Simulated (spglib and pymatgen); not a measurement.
Space group Fm-3m (No. 225); a = b = c = 9.9425 Å, α = β = γ = 90.00°

| atom | site | symmetry | x | y | z |
|---|---|---|---|---|---|
| Cs | 4b | m-3m | 0.5000 | 0.5000 | 0.5000 |
| Cs | 8c | -43m | 0.2500 | 0.2500 | 0.2500 |
| Tb | 4a | m-3m | 0.0000 | 0.0000 | 0.0000 |
| F | 24e | 4m.m | 0.0000 | 0.0000 | 0.2190 |

Question: Treat the ions as point charges Cs +1, Tb +3, F -1: what are the Madelung potentials and the lattice sum per formula unit?

Answer: Ewald energy -84.06 eV per Cs3TbF6 (-8111 kJ/mol). Potentials: Cs (4b) -10.03 V, Cs (8c) -7.73 V, Tb (4a) -26.98 V, F (24e) 10.28 V (zero of potential: the cell average). This is the point-charge term alone, without repulsion, polarisation or covalency.

The structure is the DFT-relaxed one (GGA, GGA+U or r2SCAN) of Materials Project entry mp-696965. Analysis: spglib and pymatgen, 0.01 Å.
